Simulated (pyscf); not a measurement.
## `[OH][SiH]([F])[O][SiH3]`, singlet

Gas-phase minimum from PySCF at ωB97X-D3(BJ)/def2-SVP, one conformer. 

```xyz
10

O     -1.1326    -1.5966    -0.8394
Si    -0.1181    -0.3383    -0.5596
F     -0.7867     0.7076     0.4899
O      0.1547     0.5296    -1.9263
Si     0.2073     2.1363    -2.3760
H     -1.9315    -1.4378    -1.3526
H      1.1154    -0.8765     0.0290
H     -1.1736     2.6916    -2.4361
H      1.0125     2.9180    -1.3963
H      0.8355     2.2129    -3.7206
```
Charge 0, spin multiplicity 1.

Bonded distances (Å): O1–Si2 1.640, O1–H6 0.963, Si2–F3 1.626, Si2–O4 1.642, Si2–H7 1.469, O4–Si5 1.669, Si5–H8 1.490, Si5–H9 1.490, Si5–H10 1.486. Angles (°): Si2–O1–H6 118.5, O1–Si2–F3 110.4, O1–Si2–O4 111.5, O1–Si2–H7 107.9, F3–Si2–O4 105.4, F3–Si2–H7 108.8, O4–Si2–H7 112.8, Si2–O4–Si5 137.6, O4–Si5–H8 109.9, O4–Si5–H9 110.2, O4–Si5–H10 107.9, H8–Si5–H9 109.4, H8–Si5–H10 109.6, H9–Si5–H10 109.8.

Properties at ωB97X-D3(BJ)/def2-SVP:

| Property | Value |
|---|---|
| Harmonic wavenumbers, unscaled | 41, 68, 78, 178, 323, 325, 398, 632, 738, 754, 778, 841, 887, 905, 969, 970, 988, 1010, 1108, 2268, 2270, 2289, 2383, 3939 cm⁻¹ |
| Zero-point energy | 35.9 kcal/mol |
| Rotational symmetry number | 1 |
| Entropy of this conformer at 298 K and 1 atm, rigid rotor and harmonic oscillator, modes under 100 cm⁻¹ raised to 100 | 358.6 J/(mol K) |
| Dipole moment | 1.41 D |

Single-point totals, which compare only within one level:

```csv
level,total energy (hartree)
ωB97X-D3(BJ)/def2-TZVP,-832.70929
PBE/def2-TZVP,-832.06049
r²SCAN/def2-TZVP,-832.46315
B3LYP-D3(BJ)/def2-TZVP,-832.68931
PBE0-D3(BJ)/def2-TZVP,-832.12824
M06-2X/def2-TZVP,-832.50231
ωB97M-D3(BJ)/def2-TZVP,-832.76393
```

The lowest mode is so soft that the shape along it may change with the basis. Soft torsions are taken as harmonic, which can shift the entropy by several J/(mol K).
